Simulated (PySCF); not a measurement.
The scaffold SiF3-X carries different groups X. Gas-phase values, no solvent. Strings in code marks are SMILES.

Computed with PySCF with PBE-D3(BJ)/def2-TZVP. All candidates: neutral, multiplicity 1. Excitations are Tamm–Dancoff values on a coarser integration grid. The basis has no diffuse functions, so Rydberg states are missing or too high.

The T1 excitation (TDA) is 7.72 eV, the HOMO–LUMO gap is 7.99 eV and the HOMO is -8.92 eV.

Question: Say which member has these values.
(A) `F[Si](F)(F)Br`
(B) `F[Si](F)(F)Cl`
(C) `F[Si](F)(F)[SiH3]`
(D) `F[Si](F)(F)[AlH2]`

Answer: B, `F[Si](F)(F)Cl`. The others give `F[Si](F)(F)[AlH2]`: 3.45 eV, 3.88 eV, -7.35 eV; `F[Si](F)(F)Br`: 6.63 eV, 6.90 eV, -8.23 eV; `F[Si](F)(F)[SiH3]`: 6.28 eV, 6.88 eV, -8.11 eV
